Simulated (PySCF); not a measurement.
Gas-phase reaction: AlCH3 + 2 CHF + 2 C2H6 = Al(CH3)F2 + 2 C3H7 (n-propyl)

Computed with PySCF and rigid-rotor harmonic-oscillator thermochemistry at 1 bar. † marks an energy on the PBE0/def2-TZVP geometry and frequencies; other levels use their own. 6-31G* has spherical d functions here. Open shells (unrestricted): C3H7 (n-propyl) (multiplicity 2); the rest are closed-shell singlets. B3LYP is the form with VWN-RPA correlation. No R ln 2 is added for the mirror-image form of C3H7 (n-propyl). Methyl groups turn as free rotors in Al(CH3)F2. AlCH3, CHF, Al(CH3)F2: computed as isolated molecules; such fragments, hydroxides, amides, oligomers or adducts are transient or little studied in the gas. The harmonic model lacks anharmonicity and excited electronic states, which grow with temperature; levels with a mode under 35 cm⁻¹ are left out. Internal rotation in C2H6, C3H7 (n-propyl) is treated as a harmonic vibration of one conformer, which makes the entropy rough.

ΔH° and ΔS° at 298 K: B3LYP/6-31G* -916 kJ, -259 J/K; BLYP/def2-TZVP† -883 kJ, -255 J/K; M06-2X/def2-TZVP† -943 kJ, -255 J/K.

Problem. With the heat capacities included, give log10 K (1 bar) at 500, 800, 1200, 1400, 1800 K from B3LYP/6-31G*, BLYP/def2-TZVP†, M06-2X/def2-TZVP†.

Solution. 
```csv
T (K),B3LYP/6-31G*,BLYP/def2-TZVP†,M06-2X/def2-TZVP†
500,82.2,79.0,85.2
800,46.6,44.6,48.5
1200,27.0,25.7,28.3
1400,21.4,20.4,22.6
1800,14.1,13.3,15.1
```
